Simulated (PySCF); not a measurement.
AlF, neutral, multiplicity 1. Atoms are numbered in the order given.

```xyz
2

Al     0.0000     0.0000    -0.6813
F      0.0000     0.0000     0.9840
```

Coordinates come from a PBE0-D3(BJ)/def2-TZVPD optimisation.

Method: PySCF with M06-2X/def2-TZVPD.

Mulliken values depend strongly on the basis, most of all with diffuse functions as here. ESP charges are fitted to the potential on shells at 1.4 to 2.0 van der Waals radii. Atomic charges (e):

```json
[
 {"atom": "Al1", "meta-Löwdin": "0.58", "IAO": "0.61", "Mulliken": "0.29", "ESP fit": "…"},
 {"atom": "F2", "meta-Löwdin": "-0.58", "IAO": "-0.61", "Mulliken": "-0.29", "ESP fit": "…"}
]
```

Task: Fill in the missing entries. (The exact figures need the calculation; the answer reports its results.)

Result: 
- Al1, ESP fit: 0.25
- F2, ESP fit: -0.25
